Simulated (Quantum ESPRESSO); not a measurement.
A short convergence ladder for CsBr (P4mm, 2 atoms in the cell)

```
CsBr
1.0
    4.26855     0.00000     0.00000
    0.00000     4.26855     0.00000
    0.00000     0.00000     4.26855
Cs Br
1 1
Cartesian
  0.00000   0.00000   0.05000
  2.13428   2.13428   2.13428
```

Base method: PBE, SSSP 1.1.2 efficiency (PBE) pseudopotentials (plane waves; Quantum ESPRESSO 7.5).

Base settings: ecutwfc = 40 Ry; ecutrho = 320 Ry; occupations = smearing; smearing = fermi-dirac; degauss = 0.00147 Ry; potentials = {Cs: Cs_pbe_v1.uspp.F.UPF, Br: br_pbe_v1.4.uspp.F.UPF}; K_POINTS = automatic 3 3 3 0 0 0; conv_thr = 1e-08 Ry; mixing_beta = 0.3.

**The width of Fermi-Dirac smearing**

The mesh stays at the base's, so the ladder's end is converged at best in this setting alone.

```tsv
degauss	free energy less the last step's (meV/atom)	pressure (GPa)
0.073499 Ry	-192.53	2.05
0.036749 Ry	-5.00	1.32
0.0147 Ry	0.00	1.28
0.0073499 Ry	0.00	1.28
```

Widest degauss that holds the free energy within 0.5 meV/atom of the last step, with all finer ones: 0.0147 Ry; the step before is off by 5.0 meV/atom.

Widest degauss that holds the pressure within 0.1 GPa of the last step, with all finer ones: 0.036749 Ry; the step before is off by 0.77 GPa.

On the base run: the starting cell has typed, rounded lattice constants, without a prior relaxation at this level. Its lattice was rescaled by up to half a per cent. One atom was moved a little off its site on purpose.
